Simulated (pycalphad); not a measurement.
Phase fractions of Al-79.4Ti (at.%)

Computed with pycalphad from the COST 507 light-alloy database (1999), at 1 atm. The database dates from 1999; later assessments differ in places, in temperatures and in the compounds included. Amounts are mole fractions of atoms. Kinetics are ignored, which matters at the lower temperatures.

```
T (°C)  liquid    bcc    hcp  ALM_D019
------  ------  -----  -----  --------
1167         -  1.000      -         -
1087         -      -  1.000         -
1007         -      -  0.816     0.184
927          -      -  0.422     0.578
847          -      -  0.221     0.779
767          -      -  0.116     0.884
687          -      -  0.066     0.934
607          -      -  0.053     0.947
527          -      -  0.064     0.936
447          -      -  0.091     0.909
367          -      -  0.125     0.875
287          -      -  0.159     0.841
```

Database names, with the compositions (at.%) that they take in these runs: ALM_D019: Ti 76-79 Al 21-24.
